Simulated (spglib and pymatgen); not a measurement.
**La3InNiS7 in P6₃**

Space group P6₃ (No. 173); a = b = 10.174 Å, c = 6.330 Å, α = β = 90.00°, γ = 120.00°

| atom | site | symmetry | x | y | z |
|---|---|---|---|---|---|
| La | 6c | 1 | 0.2238 | 0.3709 | 0.3076 |
| In | 2b | 3.. | 0.6667 | 0.3333 | 0.3792 |
| Ni | 2a | 3.. | 0.0000 | 0.0000 | 0.4955 |
| S | 6c | 1 | 0.2172 | 0.0885 | 0.2283 |
| S | 6c | 1 | 0.0812 | 0.5113 | 0.0471 |
| S | 2b | 3.. | 0.3333 | 0.6667 | 0.4962 |

**Question.** Can this crystal be polar, piezoelectric or chiral, and how many independent tensor components has it?

**Answer.** 
- Point group = 6
- Centre of inversion = no
- Chiral (Sohncke) group = yes
- Spontaneous polarisation = allowed, components z
- Dielectric tensor = 2 independent; non-zero ε11, ε22, ε33
- Piezoelectric tensor = 4 independent; non-zero d14, d15, d24, d25, d31, d32, d33
- Elastic tensor = 5 independent; non-zero C11, C12, C13, C22, C23, C33, C44, C55, C66

(Cartesian frame: a along x, b in the xy plane; Voigt indices.)

The structure is the DFT-relaxed one (GGA, GGA+U or r2SCAN) of Materials Project entry mp-1191485. By spglib and pymatgen, symprec 0.01 Å.
